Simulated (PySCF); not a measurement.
C3H7FOSi, SMILES C[SiH2][C@@H](F)C=O. Heavy atoms are numbered as in [CH3:1][SiH2:2][C@@H:3]([F:4])[CH:5]=[O:6]. Hydrogens are named by the atom that carries them.

The structure is a stationary point at PBE-D3(BJ)/def2-SVP. The structure was generated by enumeration; whether it is a known compound was not checked. One conformer was computed; it need not be the lowest.

Level of theory: HF/pcSseg-1 in PySCF.

GIAO shieldings, no solvent; atoms alike by connectivity are averaged. δ = σ(ref) − σ: ¹³C against TMS (σ = 192.6 ppm); ²⁹Si against TMS (σ = 393.8 ppm); ¹⁹F against CFCl3 (σ = 238.5 ppm); ¹⁷O against H2O (σ = 333.0 ppm); ¹H against TMS (σ = 31.99 ppm), references at their B3LYP-D3(BJ)/def2-TZVP geometries, non-relativistic.

```
nucleus       atoms  count  δ (ppm)
-------  ----------  -----  -------
¹³C         C5 (CH)      1    212.5
¹³C         C3 (CH)      1     90.1
¹³C        C1 (CH3)      1     -4.6
²⁹Si     Si2 (SiH2)      1    -33.8
¹⁹F              F4      1   -229.6
¹⁷O              O6      1    678.7
¹H          H on C5      1    10.24
¹H          H on C3      1     5.26
¹H         H on Si2      2     4.35
¹H          H on C1      3     1.03
```
